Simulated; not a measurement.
Input:

Input for the program:
```yaml
crystal:
  periodic: [false, false, false]
  atoms:
    - {symbol: Si, position_ang: [-1.11901069, -0.04750301, -0.00875734]}
    - {symbol: Si, position_ang: [1.11901069, 0.04750301, 0.00875734]}
    - {symbol: H, position_ang: [-1.90581673, 1.18910976, -0.10200097]}
    - {symbol: H, position_ang: [-1.79955138, -1.34640597, 0.07300289]}
    - {symbol: H, position_ang: [1.90581673, -1.18910976, 0.10200097]}
    - {symbol: H, position_ang: [1.79955138, 1.34640597, -0.07300289]}
basis:
  gaussian:
    orbitals: def2-TZVPD
hamiltonian:
  xc: {name: HSE06}
total_charge: 1
magnetization: {spin_polarized: true, initial_magnetization: 1}
output: {forces: true}
```

Task: Predict the final energy.

Result: -580.78268 Eh (HSE06/def2-TZVPD). The basis has 122 functions.
